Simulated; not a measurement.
# Relaxing random alloy of the bcc W-Ti line, x = 0.75 (64 atoms), part 2 of 2

Wanted: the relaxed structure of random alloy of the bcc W-Ti line, x = 0.75 (64 atoms) and its electronic structure.

Kohn-Sham DFT, PBE, PAW (set soft_2), plane waves.

The cell: 16 W and 48 Ti. The host structure and its lattice constant were typed by rule, without a check against the phase diagram. The levels lack spin–orbit coupling.

So far. Step 3 (Cell and atoms relaxed): The relaxation changed the energy by -40.6 meV/atom, and atoms moved by 0.17 Å r.m.s., 0.40 Å at most.

## 5. Single point at the relaxed geometry

One more single point at the end of the walk gives the fuller output and checks the residual forces.

Input file input.yaml:

```yaml
crystal:
  lattice:
    - [12.90462, -0.00104, -0.1189]
    - [-0.00104, 12.78537, -0.00134]
    - [-0.05945, -0.00067, 6.53655]
  atoms:
    - { symbol: W, position: [0.00822, 0.99739, 0.98823] }
    - { symbol: Ti, position: [0.12205, 0.12311, 0.24688] }
    - { symbol: W, position: [0.00018, 0.99756, 0.5012] }
    - { symbol: W, position: [0.12232, 0.12442, 0.7429] }
    [... 54 atom lines left out ...]
    - { symbol: Ti, position: [0.75253, 0.50327, 0.48371] }
    - { symbol: Ti, position: [0.85466, 0.62921, 0.77816] }
    - { symbol: Ti, position: [0.73551, 0.75756, 0.02998] }
    - { symbol: Ti, position: [0.88831, 0.87478, 0.23361] }
    - { symbol: Ti, position: [0.75086, 0.74372, 0.48387] }
    - { symbol: Ti, position: [0.87464, 0.88421, 0.76041] }
kpoints:
  mp_grid: { grid: [2, 2, 3] }
hamiltonian:
  xc: pbe
scf:
  occupations: { method: fermi_dirac, width: 0.1 }
output:
  forces: true
  stress: true
  populations: true
  dos:
    method: { smearing: { sigma: 0.08 } }
    de: 0.05
    projected: { site_lists: { Ti: [Ti], W: [W] } }
  eigenvalues: true
  write_density: true
  write_potential: true
  volumetric_format: npy
```

On the command line:

```
> dft run input.yaml --threads 4 --pin off --max-ram 15872MiB --backend cpu --events-out ev --progress --plain --runs-dir out
```

Numbers of over 12 decimals in the logs are rounded to 6 here.

Log:

```text
[...]
Crystal: 64 atoms, lattice volume = 1078.377 Å³
Basis set: ecut = 420 eV, 21027 PW (Γ), exchange–correlation on 180×180×90 points (8 copies of the dense FFT grid, shifted against one another)
Bands: 480, of which v1, the nominal top of the filled ones, is band 400 counted from 1 (399 counted from 0)
Symmetry: 1 space group operations
[...]
k-points: 8 of 12 (time reversal used)
[...]
SCF iter   1: F=—  HF=-286140.799276 eV  |F-HF|=—  |Δ(HF+E_count)|=         —  Δρ=1.09e-2  dr2=7.97e0  ethr=1.77e-3  ⟨swp⟩=8.4  Hψ=15991  notcnv=0
[...]
SCF iter   8: F=-286140.547787 eV  HF=-286140.547787 eV  |F-HF|=4.41e-8  |Δ(HF+E_count)|=   4.76e-8  Δρ=1.43e-6  dr2=5.45e-8  ethr=1.25e-11  ⟨swp⟩=13.8  Hψ=23410  notcnv=0
SCF 1 converged in 8 iterations: F = -286140.547787 eV  dr2 = 5.45e-8
[...]
SCF converged after 8 iterations
Free energy (F): -286140.547787 eV
[...]
Internal energy: -286137.363717 eV  (E = F + TS)
E sigma→0 (E₀):  -286138.955752 eV
Entropy (-TS):   -3.184070 eV (-49.751 meV/atom)
Fermi energy:    15.296092 eV
[...]
--- Forces (eV/Å), atoms counted from 1 ---
  atom   1  W      0.00590217     0.00059902     0.00522535
  atom   2  Ti    -0.00034917    -0.00813210    -0.00909548
  atom   3  W     -0.01607783    -0.00612022    -0.00523841
  atom   4  W      0.00816587     0.00350588     0.00381749
  atom   5  W     -0.00577980    -0.01506607     0.00267939
  atom   6  Ti    -0.01399201     0.01076393    -0.00549607
  atom   7  W      0.00681944     0.00819011     0.00514045
  atom   8  Ti    -0.01085688    -0.01357095     0.00196335
  atom   9  Ti    -0.00002017     0.00633463     0.00209647
  atom  10  Ti     0.00169526    -0.00919702     0.00548854
  atom  11  Ti     0.00198473     0.00190148    -0.00744657
  atom  12  Ti     0.00652115    -0.01108104    -0.00945234
  atom  13  Ti    -0.00021845     0.01057309    -0.00194741
  atom  14  Ti    -0.00401728     0.00273753    -0.00427094
[...]
atom  63  Ti     0.00011892     0.01218751     0.00163823
  atom  64  Ti     0.00473558    -0.00857966    -0.00165321
  max |Σ_I F_I| component: 4.85e-5 eV/Å
--- Stress (GPa, compression-positive) ---
       -0.026948       0.002200      -0.010207
        0.002200       0.017495       0.001355
       -0.010207       0.001355       0.003082
  P = ⅓ Tr σ = -0.0021 GPa (-0.021 kbar)
--- Band table (eV; the first three rows and the last of 8) ---
[...]
--- Löwdin populations: 64 sites ---
  site symbol       q [e]
     0      W     14.0706
     1     Ti     11.7482
     2      W     14.0268
[...]
63     Ti     11.7954
  spilling = 0.009824 (of n_electrons = 800.000000)
```

Elapsed: 8.1 min, on 4 threads of Arm Neoverse V1, shared host; peak memory 9.3 GiB; 32 min of CPU time.

The run gave:

- free energy: -286140.5478 eV
- free energy per atom: -4470.9461 eV/atom
- SCF cycles: 8
- pressure: -0.002124 GPa
- r.m.s. force component: 0.00787 eV/Å
- longest force: 0.03682 eV/Å
- Fermi energy: 15.3 eV
- levels partly filled by over 2 per cent: 297
- spilling of the projection: 0.009824

Density of states as counts of states in windows of 1 eV (from the Fermi level), total and the larger projections:

```tsv
from (eV)	to (eV)	total	Ti d	W d	Ti s	W s
-14	-8	0.0	0.0	0.0	0.0	0.0
-8	-7	0.1	0.0	0.0	0.1	0.1
-7	-6	3.6	0.1	0.1	1.5	1.8
-6	-5	5.3	0.2	0.2	2.9	1.9
-5	-4	13.5	1.1	2.1	6.3	3.6
-4	-3	35.4	6.8	15.0	9.7	3.3
-3	-2	54.7	21.1	20.1	11.0	1.3
-2	-1	73.8	40.9	25.1	4.6	0.8
-1	0	100.6	70.7	18.9	4.0	1.1
0	1	81.9	63.6	7.7	3.5	0.9
```

The stored curve holds about 287 of the 800 electrons; the rest, give or take the few that broadening carries across the Fermi level, lie in deeper levels below its range.

The levels nearest the highest filled one (over half full), pooled over k-points and spins:

```tsv
level less the highest filled one (eV)	occupation
-0.0177	1.10
-0.0169	1.10
-0.0161	1.10
-0.012	1.08
-0.0032	1.03
0	1.02
0.0036	0.999
0.0048	0.993
0.0048	0.993
0.0067	0.983
0.0078	0.978
0.0114	0.96
```

Valence density in the ab plane at fractional z = 0.750, with atoms of W and Ti within 0.2 Å of it. It is the smooth field of the valence electrons, not physical close to the nuclei.

Ten even steps from '0' (0.14 × 1e0 e/Å³) to '9' (9.48 × 1e0 e/Å³), each cell a mean:
```
000000000000000000000000000000000000
000122100000121000000122000000133000
001455300000487200000597200001598300
000344200000366100000365100000254100
000010000000000000000000000000000000
000000000000000000000000000000000000
000000000000000000000000000000000000
000011000000122000000121000000220000
000168510000498200000587200003883000
000157410000365100000376200001552000
000001000000000000000000000000000000
000000000000000000000000000000000000
000000000000000000000000000000000000
000122000000353000000133100000000000
000498300001797100000499400000376200
000365100000232000000255200000487300
000000000000000000000000000000011000
000000000000000000000000000000000000
000000000000000000000000000000000000
000122000000000000000011000000021000
001445200000465100000377300000488300
001344200001597200000377300000266200
000011000000121000000011000000000000
000000000000000000000000000000000000
```
Columns run along a (12.9 Å), rows up along b (12.8 Å). Atoms in or near the plane, at fractional coordinates: W at (0.12, 0.12), Ti at (0.13, 0.38), Ti at (0.14, 0.62), W at (0.13, 0.88), Ti at (0.37, 0.11), Ti at (0.37, 0.39), Ti at (0.38, 0.63), Ti at (0.38, 0.87), Ti at (0.63, 0.12), Ti at (0.63, 0.38), Ti at (0.63, 0.62), Ti at (0.62, 0.88), Ti at (0.88, 0.12), Ti at (0.88, 0.36) and more.

Electrostatic potential energy in the ab plane at fractional z = 0.750, with atoms of W and Ti within 0.2 Å of it. With pseudopotentials it is smooth inside the atoms' cores, unlike the true potential.

Ten even steps from '0' (-23 eV) to '9' (18 eV), each cell a mean:
```
999888899999988999999988999999878899
996311479997433689997423589996312589
983000058984100269984000269984000269
984000169985100379985100379986211479
998644689998655799998756799999767899
999999999999999999999999999999999999
999999999999988999999988999999889999
998743579997433589997433689985224799
997300048984100169984000269861001599
997300148985100379985100279973102699
999755689998756799998655799997667899
999999999999999999999999999999999999
999988999998767899999888899999999999
997423589985111589997422479998655789
984100269973000379995100159986100269
996200379986312689997211279985100169
998766799999878899999766799998533689
999999999999999998899999999999988999
999888999999999999999999999999988999
986211589998656899998644689998533589
972000069985101389996100159985100169
983000169984000279996100169996200269
997534789997423689998644689998755789
999999999999888999999999999999999999
```
Columns run along a (12.9 Å; values clipped at the 3rd and 97th percentile), rows up along b (12.8 Å). Atoms in or near the plane, at fractional coordinates: W at (0.12, 0.12), Ti at (0.13, 0.38), Ti at (0.14, 0.62), W at (0.13, 0.88), Ti at (0.37, 0.11), Ti at (0.37, 0.39), Ti at (0.38, 0.63), Ti at (0.38, 0.87), Ti at (0.63, 0.12), Ti at (0.63, 0.38), Ti at (0.63, 0.62), Ti at (0.62, 0.88), Ti at (0.88, 0.12), Ti at (0.88, 0.36) and more.

Within 0.4 eV of the Fermi level the largest share is Ti d (79 % of the projected weight).

The surroundings of Ti29, picked at random, nearest first, numbered as they follow in the input and with coordinates relative to it.

```tsv
atom	x	y	z	distance (Å)
Ti29	0.00	0.00	0.00	0.00
W30	1.55	1.56	1.70	2.78
W26	1.53	-1.64	1.65	2.79
W16	-1.59	1.57	-1.70	2.81
Ti32	1.61	1.55	-1.72	2.82
Ti12	-1.40	-1.69	-1.78	2.82
Ti14	-1.69	1.57	1.66	2.84
Ti28	1.62	-1.63	-1.71	2.86
Ti10	-1.61	-1.69	1.69	2.88
Ti17	-0.01	3.09	0.00	3.09
Ti13	-3.12	-0.05	-0.19	3.13
W25	0.01	-3.17	0.02	3.17
Ti45	3.18	-0.04	0.07	3.19
W31	-0.04	-0.01	3.20	3.20
```

## 6. K-mesh 2×2×5

Large cells are often run on few k-points; this run checks whether the reference had enough.

Edit input.yaml of step 5 so:

```diff
@@ -8,3 +8,3 @@
 kpoints:
-  mp_grid: { grid: [2, 2, 3] }
+  mp_grid: { grid: [2, 2, 5] }
 hamiltonian:
@@ -22,4 +22 @@
   eigenvalues: true
-  write_density: true
-  write_potential: true
-  volumetric_format: npy
```

Log:

```text
[...]
Crystal: 64 atoms, lattice volume = 1078.377 Å³
Basis set: ecut = 420 eV, 21027 PW (Γ), exchange–correlation on 180×180×90 points (8 copies of the dense FFT grid, shifted against one another)
Bands: 480, of which v1, the nominal top of the filled ones, is band 400 counted from 1 (399 counted from 0)
Symmetry: 1 space group operations
[...]
k-points: 12 of 20 (time reversal used)
[...]
SCF iter   1: F=—  HF=-286140.745023 eV  |F-HF|=—  |Δ(HF+E_count)|=         —  Δρ=1.09e-2  dr2=8.07e0  ethr=1.77e-3  ⟨swp⟩=8.0  Hψ=22736  notcnv=0
[...]
SCF iter   9: F=-286140.556796 eV  HF=-286140.556796 eV  |F-HF|=3.14e-9  |Δ(HF+E_count)|=   6.00e-9  Δρ=4.78e-7  dr2=4.07e-9  ethr=1.25e-11  ⟨swp⟩=3.0  Hψ=12512  notcnv=0
SCF 1 converged in 9 iterations: F = -286140.556796 eV  dr2 = 4.07e-9
[...]
SCF converged after 9 iterations
Free energy (F): -286140.556796 eV
[...]
Internal energy: -286137.373902 eV  (E = F + TS)
E sigma→0 (E₀):  -286138.965349 eV
Entropy (-TS):   -3.182894 eV (-49.733 meV/atom)
Fermi energy:    15.299260 eV
[...]
--- Forces (eV/Å), atoms counted from 1 ---
  atom   1  W      0.02922905    -0.00050967    -0.00022106
  atom   2  Ti     0.00191045    -0.00182295    -0.00242056
  atom   3  W     -0.01501045    -0.00335995    -0.00812037
  atom   4  W     -0.00271573    -0.00655056     0.00185745
  atom   5  W      0.00989988    -0.02193339    -0.02362722
  atom   6  Ti    -0.03108458     0.00417583    -0.00514133
  atom   7  W      0.00164921     0.00614113     0.03135399
  atom   8  Ti    -0.01149443    -0.00327133     0.00505623
  atom   9  Ti    -0.00786389     0.00759701     0.00192089
  atom  10  Ti     0.00091249    -0.00764435    -0.00883774
  atom  11  Ti     0.00727985     0.00112043    -0.00885350
  atom  12  Ti     0.01270161    -0.01899288     0.00026719
  atom  13  Ti    -0.00141292     0.01367001    -0.00551161
  atom  14  Ti    -0.01724776    -0.00349804    -0.00628805
[...]
atom  63  Ti    -0.00075941     0.02020502     0.00136980
  atom  64  Ti     0.00563802    -0.01423374    -0.00286696
  max |Σ_I F_I| component: 5.57e-6 eV/Å
--- Stress (GPa, compression-positive) ---
       -0.003352       0.000494      -0.021787
        0.000494       0.048254      -0.005388
       -0.021787      -0.005388      -0.092501
  P = ⅓ Tr σ = -0.0159 GPa (-0.159 kbar)
--- Band table (eV; the first three rows and the last of 12) ---
[...]
--- Löwdin populations: 64 sites ---
  site symbol       q [e]
     0      W     14.0687
     1     Ti     11.7493
     2      W     14.0247
[...]
63     Ti     11.7975
  spilling = 0.009775 (of n_electrons = 800.000000)
```

The job ended after 13 min (4 threads; peak memory 9.8 GiB).

Geometry and reference: those of the single point at the relaxed geometry.

Forces differ from those of the single point at the relaxed geometry by 7.7 meV/Å r.m.s.; the energy by -0.14 meV/atom. It took 13 min and 9 cycles; the reference's time can't be set against it, since the two runs asked for unlike analyses.

## 7. What came out

- energy change in the relaxation: -40.62 meV/atom
- r.m.s. displacement: 0.174 Å
- largest displacement: 0.397 Å
- free energy per atom: -4470.9461 eV/atom
- density: 8.067 g/cm³
- pressure: -0.002124 GPa
- r.m.s. force component: 0.00787 eV/Å
- wall time of the 4 DFT runs: 56 min

What this shows: Relaxation lowers the energy by 40.6 meV/atom and moves atoms by 0.17 Å r.m.s.; the r.m.s. force component goes from 0.36 to 0.0079 eV/Å. Displacements are taken in the final cell, so they leave out its strain. The cell shrank by 0.3 % in volume. From the first step to the last the energy fell by 2.600 eV, across changes of basis, and the largest move was 0.40 Å (Ti39). 297 levels are partly filled, by over 2 % (on the run's k-points), as in a metal.

[Logs are printed without paths, hosts, clocks, repeated set-up lines and the standing remarks that a program may print on its own settings, such as how far it seeks lower states.]

[Hosts, paths, dates, database ids (printed as entryN), source tags and the programs' standing remarks are cut or masked in the printed files.]
